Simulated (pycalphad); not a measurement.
**Phase fractions of Fe-11.23Ti (at.%)**

Computed with pycalphad from the COST 507 light-alloy database (1999), at 1 atm. These are 1990s assessments: newer ones move some temperatures and phases. Phase fractions are per mole of atoms. Diffusion is slow at the low end, where real alloys seldom reach equilibrium.

| T (K) | liquid | bcc | LAVES_C14 |
|---|---|---|---|
| 1670 | 1.000 | - | - |
| 1590 | 0.528 | 0.472 | - |
| 1510 | - | 0.867 | 0.133 |
| 1430 | - | 0.807 | 0.193 |
| 1350 | - | ___ | ___ |
| 1270 | - | 0.727 | 0.273 |
| 1190 | - | 0.702 | 0.298 |
| 1110 | - | ___ | ___ |
| 1030 | - | 0.670 | 0.330 |
| 950 | - | 0.662 | 0.338 |
| 870 | - | 0.661 | 0.339 |
| 790 | - | 0.663 | 0.337 |
| 710 | - | 0.664 | 0.336 |
| 630 | - | 0.665 | 0.335 |
| 550 | - | 0.664 | 0.336 |

Q: Fill in the missing entries.

A: 
- 1350, bcc: 0.761
- 1350, LAVES_C14: 0.239
- 1110, bcc: 0.683
- 1110, LAVES_C14: 0.317

Database names, with the compositions (at.%) that they take in these runs: LAVES_C14: Fe 67-73 Ti 27-33.
